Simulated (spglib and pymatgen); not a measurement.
Simulated powder pattern, Cu Kα, λ = 1.54184 Å (kinematic, ideal powder, no thermal factors, no anomalous dispersion; the 14 strongest lines at most, above 1 %, up to 2θ = 90°):

```json
[
 {"2θ (°)": "27.63", "I/Imax (%)": "79"},
 {"2θ (°)": "32.01", "I/Imax (%)": "100"},
 {"2θ (°)": "45.91", "I/Imax (%)": "72"},
 {"2θ (°)": "54.43", "I/Imax (%)": "39"},
 {"2θ (°)": "57.06", "I/Imax (%)": "25"},
 {"2θ (°)": "66.94", "I/Imax (%)": "12"},
 {"2θ (°)": "73.88", "I/Imax (%)": "16"},
 {"2θ (°)": "76.14", "I/Imax (%)": "32"},
 {"2θ (°)": "84.98", "I/Imax (%)": "25"}
]
```

Question: To which candidate does the pattern belong?
A) Gd2O3, P-3m1 (No. 164), a = b = 3.7285 Å, c = 5.8941 Å, α = β = 90.00°, γ = 120.00°
B) GdS2, P2₁/c (No. 14), a = 7.9580 Å, b = 3.9511 Å, c = 7.9122 Å, α = γ = 90.00°, β = 90.16°
C) GdS, Fm-3m (No. 225), a = b = c = 5.5912 Å, α = β = γ = 90.00°
D) Gd3S4, I-43d (No. 220), a = b = c = 8.4008 Å, α = β = γ = 90.00°

Answer: C, GdS, Fm-3m (No. 225), a = b = c = 5.5912 Å, α = β = γ = 90.00°

Other candidates: Gd3S4, DFT-relaxed, Materials Project mp-20036; Gd2O3, DFT-relaxed, Materials Project mp-20470; GdS2, DFT-relaxed, Materials Project mp-1095479.

Structure: Materials Project mp-510402, relaxed with DFT. By spglib and pymatgen, symprec 0.01 Å.
